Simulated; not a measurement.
Planning a run of the program on YPO4 (I4_1/amd). The input:

```yaml
crystal:
  lattice:
    - [-3.44735, 3.44735, 3.0138]
    - [3.44735, -3.44735, 3.0138]
    - [3.44735, 3.44735, -3.0138]
  atoms:
    - { symbol: "Y", position: [0.75, 0.25, 0.5] }
    - { symbol: "Y", position: [0.0, 0.0, 0.0] }
    - { symbol: P, position: [0.5, 0.5, 0.0] }
    - { symbol: P, position: [0.25, 0.75, 0.5] }
    - { symbol: O, position: [0.1661, 0.3408, 0.8253] }
    - { symbol: O, position: [0.0908, 0.7655, 0.6747] }
    - { symbol: O, position: [0.5155, 0.3408, 0.1747] }
    - { symbol: O, position: [0.0908, 0.4161, 0.3253] }
    - { symbol: O, position: [0.5839, 0.9092, 0.6747] }
    - { symbol: O, position: [0.6592, 0.8339, 0.1747] }
    - { symbol: O, position: [0.2345, 0.9092, 0.3253] }
    - { symbol: O, position: [0.6592, 0.4845, 0.8253] }
kpoints:
  mp_grid: { grid: [4, 4, 4] }
hamiltonian:
  xc: r2scan
scf:
  occupations: { method: fixed }
gw:
  n_empty_bands: 232
  ecut_chi: 80
  qp_bands: [v1, c1]
  qp_kpoints: []
  bse:
    transition_bands: [v17, c8]
    qp_source: scissors
    spin: singlet
    broadening: 0.15
    e_max: 15
    de: 0.1
    n_excitons: 12
    scissors: 2.269
```

The database entry behind the starting cell differs from later determinations by our own check (impure mineral, about 0.2 % long), so it need not match the best structure at ambient conditions.

```sh
dft run input.yaml --threads 2 --pin off --max-ram 73728MiB --backend cuda --events-out ev --progress --plain --runs-dir out --devices 1 --max-vram 13GiB
```

**Question.** Estimate wall time and host memory on 1 × NVIDIA H100 80GB HBM3 (shared by 6 runs) with 2 threads of AMD EPYC 7R13 (Zen 3), shared host.

It took 26 s; on shared hardware allow 13 s to 52 s. Peak host memory was 2.1 GiB. The sizes that set the cost: 3683 plane waves a state, 13 irreducible k points, 272 bands summed, 241 plane waves in the screening, 8800 rows in the electron-hole matrix and 7 SCF cycles.

The kernel grows as the square of the matrix size, and full diagonalisation as its cube.

[Paths, hosts, dates, memory and timing lines, banners, echoed tables and standing remarks are left out of the program output.]

[Logs are printed without paths, hosts, clocks, repeated set-up lines and the standing remarks that a program may print on its own settings, such as how far it seeks lower states.]

[Runs of the session that timed out or met a known fault of the program may be left out.]

[Cells called generated may have been cut or substituted from an entry of the Crystallography Open Database or the Materials Project.]

[Hosts, paths, dates, database ids (printed as entryN), source tags and the programs' standing remarks are cut or masked in the printed files.]
